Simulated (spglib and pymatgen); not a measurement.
Space group R-3c, hexagonal axes (No. 167); a = 9.862 Å, b = 9.862 Å, c = 13.207 Å, α = 90.00°, β = 90.00°, γ = 120.00°

```json
[
 {"atom": "N", "site": "36f", "symmetry": "1", "x": "0.0531", "y": "0.2684", "z": "0.2261"},
 {"atom": "N", "site": "12c", "symmetry": "3.", "x": "0.0000", "y": "0.0000", "z": "0.0419"}
]
```

### Question
Expand the sites to the full conventional cell.

### Answer
48 atoms, in fractional coordinates:

| atom | x | y | z |
|---|---|---|---|
| N | 0.0531 | 0.2684 | 0.2261 |
| N | 0.0531 | 0.7847 | 0.7261 |
| N | 0.0649 | 0.4514 | 0.8928 |
| N | 0.0649 | 0.6136 | 0.3928 |
| N | 0.1180 | 0.3983 | 0.9406 |
| N | 0.1180 | 0.7198 | 0.4406 |
| N | 0.2153 | 0.2684 | 0.7261 |
| N | 0.2153 | 0.9469 | 0.2261 |
| N | 0.2684 | 0.0531 | 0.2739 |
| N | 0.2684 | 0.2153 | 0.7739 |
| N | 0.2802 | 0.3983 | 0.4406 |
| N | 0.2802 | 0.8820 | 0.9406 |
| N | 0.3864 | 0.4514 | 0.3928 |
| N | 0.3864 | 0.9351 | 0.8928 |
| N | 0.3983 | 0.1180 | 0.5594 |
| N | 0.3983 | 0.2802 | 0.0594 |
| N | 0.4514 | 0.0649 | 0.6072 |
| N | 0.4514 | 0.3864 | 0.1072 |
| N | 0.5486 | 0.6136 | 0.8928 |
| N | 0.5486 | 0.9351 | 0.3928 |
| N | 0.6017 | 0.7198 | 0.9406 |
| N | 0.6017 | 0.8820 | 0.4406 |
| N | 0.6136 | 0.0649 | 0.1072 |
| N | 0.6136 | 0.5486 | 0.6072 |
| N | 0.7198 | 0.1180 | 0.0594 |
| N | 0.7198 | 0.6017 | 0.5594 |
| N | 0.7316 | 0.7847 | 0.2261 |
| N | 0.7316 | 0.9469 | 0.7261 |
| N | 0.7847 | 0.0531 | 0.7739 |
| N | 0.7847 | 0.7316 | 0.2739 |
| N | 0.8820 | 0.2802 | 0.5594 |
| N | 0.8820 | 0.6017 | 0.0594 |
| N | 0.9351 | 0.3864 | 0.6072 |
| N | 0.9351 | 0.5486 | 0.1072 |
| N | 0.9469 | 0.2153 | 0.2739 |
| N | 0.9469 | 0.7316 | 0.7739 |
| N | 0.0000 | 0.0000 | 0.0419 |
| N | 0.0000 | 0.0000 | 0.4581 |
| N | 0.0000 | 0.0000 | 0.5419 |
| N | 0.0000 | 0.0000 | 0.9581 |
| N | 0.3333 | 0.6667 | 0.1248 |
| N | 0.3333 | 0.6667 | 0.2086 |
| N | 0.3333 | 0.6667 | 0.6248 |
| N | 0.3333 | 0.6667 | 0.7086 |
| N | 0.6667 | 0.3333 | 0.2914 |
| N | 0.6667 | 0.3333 | 0.3752 |
| N | 0.6667 | 0.3333 | 0.7914 |
| N | 0.6667 | 0.3333 | 0.8752 |

The structure is the DFT-relaxed one (GGA, GGA+U or r2SCAN) of Materials Project entry mp-568584. Analysis: spglib and pymatgen, 0.01 Å.
